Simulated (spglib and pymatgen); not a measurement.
```yaml
crystal:
  lattice:
    - [4.43440, 0.00000, 0.00000]
    - [0.00000, 5.32325, 0.00000]
    - [-1.66669, 0.00000, 5.99496]
  atoms:
    - { symbol: La, position: [0.33678, 0.75000, 0.70267] }
    - { symbol: La, position: [0.66322, 0.25000, 0.29733] }
    - { symbol: As, position: [0.07799, 0.75000, 0.14538] }
    - { symbol: As, position: [0.92201, 0.25000, 0.85462] }
    - { symbol: O, position: [0.67092, 0.75000, 0.11960] }
    - { symbol: O, position: [0.32908, 0.25000, 0.88040] }
    - { symbol: O, position: [0.19273, 0.50273, 0.34188] }
    - { symbol: O, position: [0.80727, 0.49727, 0.65812] }
    - { symbol: O, position: [0.80727, 0.00273, 0.65812] }
    - { symbol: O, position: [0.19273, 0.99727, 0.34188] }
```

Q: Compute the reciprocal basis b1, b2, b3 (a_i·b_j = 2π δ_ij).

A: rows in 1/Å:
```
1.4169  0.0000  0.3939
0.0000  1.1803  0.0000
0.0000  0.0000  1.0481
```

Zone volume 1.753 Å⁻³.

Q: Reduce the Γ-centred 8×6×6 Monkhorst–Pack mesh by symmetry and time reversal: how many points are left?

A: 104 of 288.

Structure: Materials Project mp-1079050, relaxed with DFT. (spglib and pymatgen; tolerance 0.01 Å.)
